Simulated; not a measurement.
## Unnamed-code run on KCrCl3 (P4mm, 5 atoms in the cell): self-consistent single point

Method of the run: PBEsol, PAW files made with PBE (plane waves; the unnamed code).

Input:

Input for a build of the unnamed code from before 0.2:
```yaml
crystal:
  lattice:
    - [4.977920, 0.000000, 0.000000]
    - [0.000000, 4.977920, 0.000000]
    - [0.000000, 0.000000, 4.970620]
  atoms:
    - { symbol: K, position_ang: [0.000000, 0.000000, 4.954515] }
    - { symbol: Cr, position_ang: [2.488960, 2.488960, 2.411099], spin: 3.0 }
    - { symbol: Cl, position_ang: [2.488960, 0.000000, 2.412540] }
    - { symbol: Cl, position_ang: [0.000000, 2.488960, 2.412540] }
    - { symbol: Cl, position_ang: [2.488960, 2.488960, 4.896260] }
kpoints:
  mp_grid: { grid: [5, 5, 5] }
hamiltonian:
  xc: pbesol
  pseudopotentials: { paw: { folder: ./paw }, kind: paw }
magnetization:
  spin_polarized: true
scf:
  occupations: { method: fermi_dirac, width: 0.01 Ry }
output:
  forces: true
  eigenvalues: true
  stress: true
```

Output, abridged:

```
WARN basis.ecutwfc = 420 eV, the default
WARN dft: RAYON_NUM_THREADS=1 ignored (pool sized by the plan → 1); use --threads N
scf.n_bands auto-derived: 30 (N_el = 44.0; filled up to band 22; 29 by the electrons, moments and atoms)
Pseudopotentials: kind: paw
Pseudopotential: K, paw, valence charge 9
Pseudopotential: Cr, paw, valence charge 14
Pseudopotential: Cl, paw, valence charge 7
Crystal: 5 atoms, lattice volume = 123.170 Å³
Basis set: ecut = 420 eV, 2469 PW (Γ), exchange–correlation on 72×72×72 points (8 copies of the dense FFT grid, shifted against one another)
Bands: 30, of which v1, the nominal top of the filled ones, is band 22 counted from 1 (21 counted from 0)
Symmetry: 8 space group operations
Space group: P4mm (ITA 99), of the structure as read, at distance tolerance 5.0e-5 Å
Magnetic group: BNS 99.163 (UNI 823), of the structure as read, at distance tolerance 5.0e-5 Å
k-points: 18 of 125 (time reversal used)
PAW frozen core: K, regenerated for the run's functional, and the local potential with it
PAW frozen core: Cr, regenerated for the run's functional, and the local potential with it
PAW frozen core: Cl, regenerated for the run's functional, and the local potential with it
Initial density: superposition of atomic densities (chi_scale 0.1, normalization cell, long waves kept (reshape's long-wave potential 0.00 eV rms))
Starting moments: Σ|m| = 3 μB on 1 of 5 sites
Initial wavefunctions: pseudopotential atomic-orbital guess
Eigensolver: davidson
Functional: x = pbesol(κ = 0.804, μ = 0.12345679012345678), c = pbesol(β = 0.046)
SCF iter   1: F=—  HF=-8056.177907 eV  |F-HF|=—  |Δ(HF+E_count)|=         —  Δρ=6.34e-2 (↑6.34e-2 ↓2.92e-2)  dr2=4.79e0  dr2_m=1.89e0  M=4.000 μB ∫|m|=4.153 μB  β_m=0.30  ethr=3.10e-3  ⟨swp⟩=7.5  Hψ=5202  notcnv=0  defer=3
Mixer restart at iter 1: flushing history
all-band conjugate gradients solve this SCF's bands
preconditioner: auto → Kerker (q_TF=auto, 2.298 Å⁻¹)
spin=Collinear: Kerker preconditioning applied to the charge; magnetization (m = ρ↑ − ρ↓) channel mixes plain (no charge-response kernel on spin).
SCF iter   2: F=—  HF=-8055.029075 eV  |F-HF|=—  |Δ(HF+E_count)|=    1.15e0  Δρ=3.39e-2 (↑3.39e-2 ↓2.24e-2)  dr2=1.66e0  dr2_m=6.98e-1  M=4.000 μB ∫|m|=4.127 μB  β_m=0.49  ethr=3.10e-3  ⟨swp⟩=3.9  Hψ=2461  notcnv=0  defer=30
SCF iter   3: F=—  HF=-8054.431489 eV  |F-HF|=—  |Δ(HF+E_count)|=   5.98e-1  Δρ=8.23e-3 (↑8.23e-3 ↓7.78e-3)  dr2=3.02e-1  dr2_m=4.73e-2  M=4.000 μB ∫|m|=4.122 μB  β_m=0.62  ethr=3.10e-3  ⟨swp⟩=3.8  Hψ=2423  notcnv=0  defer=28
SCF iter   4: F=—  HF=-8054.348527 eV  |F-HF|=—  |Δ(HF+E_count)|=   8.30e-2  Δρ=3.22e-3 (↑3.22e-3 ↓2.68e-3)  dr2=1.05e-1  dr2_m=6.17e-4  M=4.000 μB ∫|m|=4.128 μB  β_m=0.81  ethr=6.87e-4  ⟨swp⟩=3.4  Hψ=2137  notcnv=0  defer=28
SCF iter   5: F=—  HF=-8054.306630 eV  |F-HF|=—  |Δ(HF+E_count)|=   4.19e-2  Δρ=1.14e-3 (↑1.14e-3 ↓9.24e-4)  dr2=1.24e-2  dr2_m=5.06e-5  M=4.000 μB ∫|m|=4.137 μB  β_m=0.90  ethr=2.38e-4  ⟨swp⟩=3.1  Hψ=1915  notcnv=0  defer=25
SCF iter   6: F=—  HF=-8054.305848 eV  |F-HF|=—  |Δ(HF+E_count)|=   7.82e-4  Δρ=3.69e-4 (↑2.77e-4 ↓3.69e-4)  dr2=5.92e-4  dr2_m=3.89e-5  M=4.000 μB ∫|m|=4.136 μB  β_m=0.95  ethr=2.82e-5  ⟨swp⟩=2.2  Hψ=1795  notcnv=0  defer=22
SCF iter   7: F=—  HF=-8054.306159 eV  |F-HF|=—  |Δ(HF+E_count)|=   3.12e-4  Δρ=2.69e-4 (↑2.69e-4 ↓1.28e-4)  dr2=2.06e-4  dr2_m=8.25e-6  M=4.000 μB ∫|m|=4.136 μB  β_m=0.98  ethr=1.34e-6  ⟨swp⟩=2.2  Hψ=1729  notcnv=0  defer=22
SCF iter   8: F=—  HF=-8054.306219 eV  |F-HF|=—  |Δ(HF+E_count)|=   6.00e-5  Δρ=4.51e-5 (↑4.30e-5 ↓4.51e-5)  dr2=2.08e-5  dr2_m=3.80e-7  M=4.000 μB ∫|m|=4.137 μB  β_m=0.99  ethr=4.68e-7  ⟨swp⟩=2.4  Hψ=1738  notcnv=0  defer=22
SCF iter   9: F=—  HF=-8054.306296 eV  |F-HF|=—  |Δ(HF+E_count)|=   7.71e-5  Δρ=1.48e-5 (↑1.48e-5 ↓1.39e-5)  dr2=1.95e-6  dr2_m=3.60e-9  M=4.000 μB ∫|m|=4.137 μB  β_m=0.99  ethr=4.72e-8  ⟨swp⟩=2.4  Hψ=1639  notcnv=0  defer=22
SCF iter  10: F=—  HF=-8054.306299 eV  |F-HF|=—  |Δ(HF+E_count)|=   2.29e-6  Δρ=7.82e-6 (↑7.82e-6 ↓4.91e-6)  dr2=2.44e-7  dr2_m=9.00e-9  M=4.000 μB ∫|m|=4.137 μB  β_m=1.00  ethr=4.44e-9  ⟨swp⟩=2.0  Hψ=1661  notcnv=0  defer=22
SCF iter  11: F=-8054.306299 eV  HF=-8054.306299 eV  |F-HF|=4.17e-9  |Δ(HF+E_count)|=   3.24e-7  Δρ=2.61e-6 (↑2.61e-6 ↓1.52e-6)  dr2=2.37e-8  dr2_m=5.00e-10  M=4.000 μB ∫|m|=4.137 μB  ethr=2.27e-10  ⟨swp⟩=9.9  Hψ=5887  notcnv=0
SCF 1 converged in 11 iterations: F = -8054.306299 eV  dr2 = 2.37e-8
SCF converged after 11 iterations
Magnetization: 4.0000 μB (24.0000 up, 20.0000 down)
Absolute magnetization: 4.1358 μB (∫|ρ↑−ρ↓|, with the PAW one-centre terms)
Spin contamination: 0.0303 ħ² per cell (⟨S²⟩ above its minimum at these occupations)
Per-site moments (μB) at R_I (Å): [(0.001929372423645283, 1.4344825197606992), (3.452570489443706, 1.0251289125000003), (0.011597111147131658, 1.0266961720695271), (0.011597111147130435, 1.0266961720695271), (0.011845497324991634, 1.0251289125000003)]
Free energy (F): -8054.306299 eV
Harris-Foulkes:  -8054.306299 eV  (|F-HF|=4.17e-9)
Internal energy: -8054.239847 eV  (E = F + TS)
E sigma→0 (E₀):  -8054.273073 eV
Entropy (-TS):   -0.066452 eV (-13.290 meV/atom)
Fermi energy:    5.480844 eV
--- Per-component energies (eV) ---
  E_band       = -471.073681
  E_kinetic    = 1010.769444
  E_local      = -3523.340747  (includes V_loc(G=0)·N_el)
  E_nonlocal   = 160.968015
  E_hartree    = 1427.018966
  E_xc         = -564.701644
  E_vxc        = -654.976236  (∫ρ·V_xc dr)
  E_paw        = -3884.358907  (= ΣΔE_a)
  E_vpaw       = -318.525911  (= ΣTr[D̂ρ^β])
  E_aug_tail   = 0.001085  (compensation charges beyond the density's cutoff)
  E_ewald      = -2681.099241
  E_core_change = 0.503182  (= ΣΔE_core)
  E_smearing   = -0.066452  (= −TS)
  E_closure    = 0.000000  (closes the sum)
  Σ components = -8054.306299   (vs F -8054.306299, Δ=0.00e0)
--- Forces (eV/Å), atoms counted from 1 ---
  atom   1  K     -0.00000000     0.00000000    -0.01409608
  atom   2  Cr     0.00000000     0.00000000     0.00885624
  atom   3  Cl    -0.00000000     0.00000000    -0.00185565
  atom   4  Cl     0.00000000     0.00000000    -0.00185565
  atom   5  Cl    -0.00000000     0.00000000     0.00891371
  max |Σ_I F_I| component: 3.74e-5 eV/Å
--- Stress (GPa, compression-positive) ---
       -2.214849       0.000000      -0.000000
        0.000000      -2.214849       0.000000
       -0.000000       0.000000      -2.156188
  P = ⅓ Tr σ = -2.1953 GPa (-21.953 kbar)
  The stress holds the Pulay correction. Without it, at fixed plane waves, as pw.x and ABINIT print it: P = -2.2047 GPa
--- Band table (eV; the first three rows and the last of 36) ---
  k-point 0 ↑: bands = ["-67.1637", "-38.6640", "-38.6626", "-38.6626", "-24.7546", "-10.7814", "-9.9657", "-9.9624", "-8.2988", "-8.2988", "-8.2982", "0.0618", "0.0634", "0.0634", "2.1513", "2.1513", "2.1537", "2.4829", "2.4840", "2.4840", [...]
  k-point 1 ↑: bands = ["-67.1637", "-38.6641", "-38.6626", "-38.6626", "-24.7543", "-10.7188", "-10.0202", "-9.9593", "-8.2970", "-8.2970", "-8.2798", "-0.0752", "0.1342", "0.1342", "1.9040", "1.9040", "1.9381", "2.0663", "2.3775", "2.3775", [...]
  k-point 2 ↑: bands = ["-67.1637", "-38.6644", "-38.6626", "-38.6626", "-24.7539", "-10.5914", "-10.1318", "-9.9542", "-8.2941", "-8.2941", "-8.2527", "-0.2811", "0.2872", "0.2872", "1.3477", "1.4810", "1.4810", "1.9330", "2.3264", "2.3264", [...]
  k-point 17 ↓: bands = ["-63.4460", "-34.9988", "-34.9947", "-34.9947", "-24.7518", "-10.1705", "-10.0836", "-10.0805", "-8.3130", "-8.3122", "-8.2999", "-1.0904", "0.6705", "0.7231", "0.7268", "0.9663", "0.9737", "2.8227", "2.8252", "2.8867", [...]
```

The run converged in 11 iterations.

The starting cell comes from a database of computed structures (which also holds hypothetical and non-ambient phases and stackings), without a prior relaxation at this level. With one magnetic atom in the cell only a parallel order is possible. The unnamed code's pressure includes its estimate of the finite-basis (Pulay) stress.
